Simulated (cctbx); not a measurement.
## Occupancies in Cr3Cu5Sn2

Cell a = 4.0920 Å, b = 12.1090 Å, c = 11.4990 Å, α = 90.00°, β = 90.00°, γ = 90.00°; space group Cmcm (no. 63); nominal formula Cr3Cu5Sn2.

The data are simulated with cctbx, not measured: Mo Kα, λ = 0.71073 Å, to d = 0.7 Å, 95 % of the full sphere, strongest reflection 5000 counts, noise from counting, a 3 % proportional error and a noise floor of 2 counts (s.d.); no absorption, and some extinction, which the refinements don't model.

With every site full:

```text
Rint 0.066, 510 unique reflections to 0.70 A
cycle     R1     wR2    GooF  max shift (A)
   1  0.0917  0.1885   3.174   0.00173
   2  0.0340  0.0725   1.220   0.00002
final R1 0.0340 wR2 0.0725 GooF 1.220  parameters 34  data/parameter 15.0
atom        x        y        z      Ueq    occ   su(xyz)  su(Uiso or U11)
Sn1    0.50000  0.03506  0.25000   0.0225  1.000  0.00009  0.0005
Sn2    0.50000  0.29171  0.25000   0.0174  1.000  0.00008  0.0004
Cu1    0.00000  0.15817  0.25000   0.0335  1.000  0.00021  0.0011
Cu2    0.50000  0.47741  0.38421   0.0266  1.000  0.00013  0.0007
Cu3    0.00000  0.33946  0.37794   0.0249  1.000  0.00012  0.0006
Cr1    0.50000  0.00000  0.50000   0.0279  1.000  0.00000  0.0013
Cr2    0.00000  0.17125  0.46706   0.0320  1.000  0.00018  0.0010
difference map: max 1.54 min -2.82 rms 0.44
Q1    0.2032  0.0211  0.2500    8    1.62  1.23 A from Sn1
Q2    0.2015  0.0322  0.0711   16    1.41  1.18 A from Cu2
Q3    0.0000  0.0069  0.1967    8    1.36  1.00 A from Cu2
Q4    0.0000  0.0672  0.6568    8    1.35  0.72 A from Cu2
Q5    0.0000  0.3461  0.0155    8    1.27  1.23 A from Cu3
Q6    0.0000  0.3383  0.7500    4    1.26  1.53 A from Sn1
```

With the occupancies of the suspect sites free, each still typed as its main element:

```text
Rint 0.066, 510 unique reflections to 0.70 A
cycle     R1     wR2    GooF  max shift (A)
   1  0.1475  0.2982   5.026   0.00027
   5  0.0295  0.0625   1.053   0.00001
final R1 0.0295 wR2 0.0625 GooF 1.053  parameters 35  data/parameter 14.6
atom        x        y        z      Ueq    occ   su(xyz)  su(Uiso or U11)
Sn1    0.50000  0.03510  0.25000   0.0228  1.000  0.00008  0.0004
Sn2    0.50000  0.29174  0.25000   0.0176  1.000  0.00007  0.0004
Cu1    0.00000  0.15814  0.25000   0.0273  0.888  0.00018  0.0010
Cu2    0.50000  0.47741  0.38422   0.0270  1.000  0.00012  0.0006
Cu3    0.00000  0.33944  0.37793   0.0252  1.000  0.00011  0.0006
Cr1    0.50000  0.00000  0.50000   0.0282  1.000  0.00000  0.0011
Cr2    0.00000  0.17122  0.46708   0.0324  1.000  0.00016  0.0009
su of occupancy Cu1: 0.009
difference map: max 1.57 min -1.73 rms 0.39
Q1    0.2047  0.0200  0.2500    8    1.62  1.22 A from Sn1
Q2    0.2016  0.0312  0.0715   16    1.39  1.17 A from Cu2
Q3    0.0000  0.3494  0.0139    8    1.30  1.25 A from Cu3
Q4    0.0000  0.0051  0.1986    8    1.29  1.01 A from Cu2
Q5    0.0000  0.4302  0.6296    8    1.27  1.45 A from Sn1
Q6    0.0000  0.0673  0.6571    8    1.23  0.72 A from Cu2
```

**Question.** What is the disorder?

X-rays count electrons. Cu1 refines to 0.888(0.009), or 25.8 electrons; the site truly holds 0.9 Cu, 26.1 electrons, which is 0.900 of Cu. A value under 1 can't tell vacancies from a lighter guest, and one over 1 needs a heavier guest; chemistry or a second radiation must settle which. Occupancy correlates with U and the scale, so the match is approximate.

Freeing them takes R1 from 0.0340 to 0.0295 and GooF from 1.22 to 1.05.

This is a model crystal, built by substitution and not relaxed, with assumed displacement parameters.

Measured cost of the runs behind these results (cctbx, Cr3Cu5Sn2), all on 1 thread of Arm Neoverse V1, shared host:

| run | wall time |
| --- | --- |
| refinement (altered settings) | 0.69 s |
| refinement | 1.1 s |

[Middle refinement cycles are left out of these outputs.]

[Logs are printed without paths, hosts, clocks, repeated set-up lines and the standing remarks that a program may print on its own settings, such as how far it seeks lower states.]
